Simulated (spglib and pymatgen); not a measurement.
Space group Pna2₁ (No. 33); a = 9.274 Å, b = 12.776 Å, c = 7.224 Å, α = 90.00°, β = 90.00°, γ = 90.00°

| atom | site | symmetry | x | y | z |
|---|---|---|---|---|---|
| Rb | 4a | 1 | 0.1254 | 0.0814 | 0.2458 |
| Rb | 4a | 1 | 0.0142 | 0.3228 | 0.7460 |
| Zn | 4a | 1 | 0.2241 | 0.4223 | 0.2499 |
| Cl | 4a | 1 | 0.1798 | 0.8486 | 0.0060 |
| Cl | 4a | 1 | 0.3153 | 0.3397 | 0.0001 |
| Cl | 4a | 1 | 0.4822 | 0.0850 | 0.2561 |
| Cl | 4a | 1 | 0.1810 | 0.0867 | 0.7414 |

### Question
Decompose the zone-centre vibrations into irreducible representations and say which are IR or Raman active.

### Answer
Point group mm2, 28 atoms in the primitive cell, 84 modes. Γ = 21A1 + 21A2 + 21B1 + 21B2. Acoustic: A1 + B1 + B2. IR active: 20A1 + 20B1 + 20B2. Raman active: 20A1 + 21A2 + 20B1 + 20B2. Silent: none. (Labels as in phonopy's character tables, standard setting.)…

Structure: Materials Project mp-616185, relaxed with DFT. Analysis: spglib and pymatgen, 0.01 Å.
